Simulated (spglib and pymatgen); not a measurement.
An unreduced description of a crystal follows.

```
CELL_PARAMETERS angstrom
     -4.36270     4.36270    -2.53802
     -8.72540     0.00000     0.00000
     -8.72540     8.72540     0.00000
ATOMIC_POSITIONS crystal
  Al 0.51936 0.50306 0.59804
  Al 0.51936 0.63262 0.96848
  Al 0.51936 0.93610 0.31674
  Al 0.51936 0.06566 0.03544
  Al 0.51936 0.93610 0.66500
  Al 0.51936 0.50306 0.81674
  Al 0.51936 0.06566 0.81674
  Al 0.51936 0.63262 0.31674
  Cu 0.01936 0.28436 0.31674
  Cu 0.01936 0.78436 0.31674
  Cu 0.01936 0.78436 0.81674
  Cu 0.01936 0.28436 0.81674
  Ho 0.51936 0.28436 0.31674
```

Question: What is the symmetry of this crystal? Give space group, standard cell and sites.

Answer: Tetragonal, point group 4/mmm, Pearson symbol tI26; the primitive cell holds 13 atoms. Sites, in one of the equivalent choices of origin:

Space group I4/mmm (No. 139); a = b = 8.7254 Å, c = 5.0760 Å, α = β = γ = 90.00°

```csv
atom,site,symmetry,x,y,z
Ho,2a,4/mmm,0.0000,0.0000,0.0000
Al,8i,m2m.,0.0000,0.3483,0.0000
Al,8j,m2m.,0.0000,0.2187,0.5000
Cu,8f,..2/m,0.2500,0.2500,0.2500
```

Coordinates from mp-1104954 of the Materials Project (computed, not measured). Analysis: spglib and pymatgen, 0.01 Å.
